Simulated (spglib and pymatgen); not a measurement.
## HfTaV4: one structure

```
CELL_PARAMETERS angstrom
      0.00000     3.60816     3.60816
      3.60816     0.00000     3.60816
      3.60816     3.60816     0.00000
ATOMIC_POSITIONS crystal
  Hf 0.25000 0.25000 0.25000
  Ta 0.00000 0.00000 0.00000
  V  0.62488 0.12536 0.62488
  V  0.62488 0.62488 0.12536
  V  0.62488 0.62488 0.62488
  V  0.12536 0.62488 0.62488
```

**Question.** Write the same structure as an XYZ file.

**Answer.** 
```xyz
6
Lattice="0.0000 3.6082 3.6082 3.6082 0.0000 3.6082 3.6082 3.6082 0.0000" Properties=species:S:1:pos:R:3 pbc="T T T"
Hf     1.8041     1.8041     1.8041
Ta     0.0000     0.0000     0.0000
V      2.7070     4.5093     2.7070
V      2.7070     2.7070     4.5093
V      4.5093     4.5093     4.5093
V      4.5093     2.7070     2.7070
```

The structure is the DFT-relaxed one (GGA, GGA+U or r2SCAN) of Materials Project entry mp-1224275. Worked out with spglib and pymatgen to 0.01 Å.
